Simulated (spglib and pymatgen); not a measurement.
## TaP4S4Cl5: one structure

Space group P-1 (No. 2); a = 7.0865 Å, b = 9.6389 Å, c = 14.1173 Å, α = 76.37°, β = 86.89°, γ = 68.85°

```tsv
atom	site	symmetry	x	y	z
Ta	2i	1	0.1316	0.2631	0.8319
P	2i	1	0.1181	0.6152	0.5753
P	2i	1	0.1185	0.5601	0.7487
P	2i	1	0.0731	0.0832	0.3355
P	2i	1	0.7097	0.1765	0.3297
S	2i	1	0.1262	0.1716	0.4520
S	2i	1	0.1262	0.2527	0.2224
S	2i	1	0.6460	0.3757	0.2149
S	2i	1	0.6486	0.2932	0.4446
Cl	2i	1	0.1128	0.6222	0.0654
Cl	2i	1	0.1422	0.0170	0.8844
Cl	2i	1	0.6171	0.7477	0.0638
Cl	2i	1	0.3750	0.2190	0.7111
Cl	2i	1	0.1232	0.6577	0.2901
```

### Question
Which reflections appear in the electron diffraction pattern down [110]?

### Answer
one of each Friedel pair, out to 0.44 1/Å (kinematic intensities, thin crystal, no double diffraction; above 0.5 % of the strongest):

| hkl | g (1/Å) | d (Å) | I (%) |
|---|---|---|---|
| 001 | 0.073 | 13.712 | 0.7 |
| 002 | 0.146 | 6.856 | 66 |
| 003 | 0.219 | 4.571 | 7.5 |
| 1 -1 0 | 0.220 | 4.545 | 1.3 |
| 1 -1 -1 | 0.222 | 4.512 | 32 |
| 1 -1 1 | 0.242 | 4.139 | 4.6 |
| 1 -1 2 | 0.281 | 3.559 | 3.9 |
| 1 -1 -3 | 0.287 | 3.483 | 50 |
| 004 | 0.292 | 3.428 | 1.5 |
| 1 -1 3 | 0.332 | 3.013 | 12 |
| 1 -1 -4 | 0.339 | 2.948 | 98 |
| 005 | 0.365 | 2.742 | 3.3 |
| 1 -1 4 | 0.390 | 2.565 | 14 |
| 2 -2 -1 | 0.436 | 2.296 | 42 |
| 006 | 0.438 | 2.285 | 3.0 |
| 2 -2 0 | 0.440 | 2.272 | 39 |

Structure: Materials Project mp-555967, relaxed with DFT. Analysis: spglib and pymatgen, 0.01 Å.
